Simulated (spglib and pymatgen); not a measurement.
Simulated powder pattern, Cu Kα, λ = 1.54184 Å (kinematic, ideal powder, no thermal factors, no anomalous dispersion; the 14 strongest lines at most, above 1 %, up to 2θ = 90°):

```json
[
 {"2θ (°)": "24.70", "I/Imax (%)": "20"},
 {"2θ (°)": "26.74", "I/Imax (%)": "100"},
 {"2θ (°)": "28.98", "I/Imax (%)": "26"},
 {"2θ (°)": "30.11", "I/Imax (%)": "32"},
 {"2θ (°)": "31.39", "I/Imax (%)": "44"},
 {"2θ (°)": "35.21", "I/Imax (%)": "29"},
 {"2θ (°)": "39.32", "I/Imax (%)": "52"},
 {"2θ (°)": "44.05", "I/Imax (%)": "32"},
 {"2θ (°)": "46.45", "I/Imax (%)": "18"},
 {"2θ (°)": "49.06", "I/Imax (%)": "13"},
 {"2θ (°)": "51.45", "I/Imax (%)": "15"},
 {"2θ (°)": "55.09", "I/Imax (%)": "11"},
 {"2θ (°)": "56.36", "I/Imax (%)": "15"},
 {"2θ (°)": "75.94", "I/Imax (%)": "12"}
]
```

**Question.** Pick the candidate that matches the pattern.
A) RbNi2F6, Imma (No. 74), a = 7.1191 Å, b = 7.4360 Å, c = 9.9663 Å, α = β = γ = 90.00°
B) Rb3SiF7, P4/mbm (No. 127), a = b = 7.8929 Å, c = 5.7895 Å, α = β = γ = 90.00°
C) Rb2TaF7, Pmmn, origin choice 1 (No. 59), a = 5.8237 Å, b = 5.8890 Å, c = 10.4652 Å, α = β = γ = 90.00°
D) Rb3TiF7, P4/mbm (No. 127), a = b = 8.0601 Å, c = 5.9362 Å, α = β = γ = 90.00°

**Answer.** D, Rb3TiF7, P4/mbm (No. 127), a = b = 8.0601 Å, c = 5.9362 Å, α = β = γ = 90.00°

Other candidates: Rb3SiF7, DFT-relaxed, Materials Project mp-12243; RbNi2F6, DFT-relaxed, Materials Project mp-1179708; Rb2TaF7, DFT-relaxed, Materials Project mp-1219778.

Structure: Materials Project mp-12245, relaxed with DFT. By spglib and pymatgen, symprec 0.01 Å.
